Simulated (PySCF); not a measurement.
Gas-phase reaction: B2H6 + 2 Cl + 3 F2 = 2 BCl + 6 HF

Computed with PySCF (xtb for GFN2) and rigid-rotor harmonic-oscillator thermochemistry at 1 bar. † marks an energy on the PBE0/def2-TZVP geometry and frequencies; other levels use their own. MP2 freezes the core. 6-31G* has spherical d functions here. Open shells (unrestricted): Cl (multiplicity 2, electronic degeneracy 6); the rest are closed-shell singlets. GFN2 has no spin-polarisation term. Spin-orbit splitting is ignored; it lowers the true energy and changes the entropy of Cl. B3LYP is the form with VWN-RPA correlation. MP2 isn't extrapolated to the basis-set limit; its ΔH°(298 K) is -1486.8 kJ in def2-SVP and -1622.5 kJ in def2-TZVPP. The harmonic model lacks anharmonicity and excited electronic states, which grow with temperature; levels with a mode under 35 cm⁻¹ are left out.

ΔH° and ΔS° at 298 K: B3LYP/def2-TZVP† -1430 kJ, 294 J/K; GFN2-xTB -832 kJ, 286 J/K; HF/6-31G* -1303 kJ, 297 J/K; HF/def2-TZVP† -1536 kJ, 294 J/K; M06-2X/def2-TZVP† -1523 kJ, 294 J/K; MP2/def2-TZVPP† -1622 kJ, 294 J/K.

### Question
With the heat capacities included, give log10 K (1 bar) at 500, 600, 1200, 1600, 2500 K from B3LYP/def2-TZVP†, GFN2-xTB, HF/6-31G*, HF/def2-TZVP†, M06-2X/def2-TZVP†, MP2/def2-TZVPP†.

### Answer
```tsv
T (K)	B3LYP/def2-TZVP†	GFN2-xTB	HF/6-31G*	HF/def2-TZVP†	M06-2X/def2-TZVP†	MP2/def2-TZVPP†
500	165.0	102.1	151.9	176.1	174.7	185.1
600	140.2	87.6	129.4	149.4	148.3	156.9
1200	78.1	51.3	73.0	82.7	82.2	86.5
1600	62.4	42.0	58.7	65.9	65.5	68.7
2500	45.1	31.6	43.0	47.3	47.1	49.1
```
